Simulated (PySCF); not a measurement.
Gas-phase reaction: 2 H3SiSiCl3 = Si2H6 + 2 SiCl2 + Cl2

Computed with PySCF and rigid-rotor harmonic-oscillator thermochemistry at 1 bar. † marks an energy on the PBE0/def2-TZVP geometry and frequencies; other levels use their own. 6-31G* has spherical d functions here. All species are closed-shell singlets. B3LYP is the form with VWN-RPA correlation. H3SiSiCl3: computed as isolated molecules; such fragments, hydroxides, amides, oligomers or adducts are transient or little studied in the gas.

```csv
level,"ΔH°(298 K), kJ"
B3LYP/def2-TZVP†,(withheld)
HF/6-31G*,632
PBE0/def2-TZVP,638
LDA/def2-TZVP†,663
ωB97M-V/def2-TZVP†,(withheld)
```

Q: What belongs in the gaps?

A: 
- B3LYP/def2-TZVP†, ΔH°(298 K), kJ: 573
- ωB97M-V/def2-TZVP†, ΔH°(298 K), kJ: 626
